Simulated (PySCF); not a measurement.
Gas-phase reaction: WO₃ + 4 ClO → WOCl₄ + 2 O₃

Energies from PySCF (xtb for GFN2), thermal terms from the rigid-rotor harmonic-oscillator model, ideal gas at 1 bar. † marks an energy on the PBE0/def2-TZVP geometry and frequencies; other levels use their own. Open shells (unrestricted): ClO (multiplicity 2, electronic degeneracy 4); the rest are closed-shell singlets. GFN2 has no spin-polarisation term. Spin-orbit splitting is ignored; it lowers the true energy and changes the entropy of ClO. W: scalar-relativistic def2 core potential, no spin-orbit coupling. The harmonic model lacks anharmonicity and excited electronic states, which grow with temperature; levels with a mode under 35 cm⁻¹ are left out. Strong static correlation: O₃. Soft modes under 120 cm⁻¹ make the harmonic entropy rough for WOCl₄.

| level | ΔE electronic, kJ | ΔH°(298 K), kJ | ΔS°(298 K), J/K | ΔG°(600 K), kJ |
|---|---|---|---|---|
| GFN2-xTB | -819 | -801 | -331 | -603 |
| PBE/def2-TZVP† | -432 | -417 | -331 | -219 |
| PBE0/def2-SVP† | -489 | -474 | -331 | -276 |
| LDA/def2-TZVP† | -583 | -568 | -331 | -370 |
| ωB97X-V/def2-TZVP† | -370 | -355 | -331 | -157 |
ΔH° is lowest at GFN2-xTB and highest at ωB97X-V/def2-TZVP†. No reference value is set beside these.
